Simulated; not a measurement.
Space group P-6m2 (No. 187); a = b = 3.7786 Å, c = 3.4674 Å, α = β = 90.00°, γ = 120.00°

```tsv
atom	site	symmetry	x	y	z
Mg	1a	-6m2	0.0000	0.0000	0.0000
Se	1f	-6m2	0.6667	0.3333	0.5000
```

Q: Which reflections appear in the electron diffraction pattern down [011]?

A: one of each Friedel pair, out to 0.99 1/Å (kinematic intensities, thin crystal, no double diffraction; above 0.5 % of the strongest):

| hkl | g (1/Å) | d (Å) | I (%) |
|---|---|---|---|
| 100 | 0.306 | 3.272 | 71 |
| 1 -1 1 | 0.420 | 2.380 | 100 |
| 0 1 -1 | 0.420 | 2.380 | 100 |
| 2 -1 1 | 0.603 | 1.659 | 9.8 |
| 1 1 -1 | 0.603 | 1.659 | 9.8 |
| 200 | 0.611 | 1.636 | 22 |
| 1 -2 2 | 0.783 | 1.277 | 33 |
| 2 -2 2 | 0.840 | 1.190 | 10 |
| 0 2 -2 | 0.840 | 1.190 | 10 |
| 3 -1 1 | 0.858 | 1.165 | 21 |
| 2 1 -1 | 0.858 | 1.165 | 21 |
| 300 | 0.917 | 1.091 | 23 |
| 3 -2 2 | 0.993 | 1.007 | 6.9 |
| 1 2 -2 | 0.993 | 1.007 | 6.9 |

Relaxed structure: r2SCAN, not spin-polarised, no dispersion term. The cell is a decorated prototype, which may or may not be a known phase. Analysis: spglib and pymatgen, 0.01 Å.
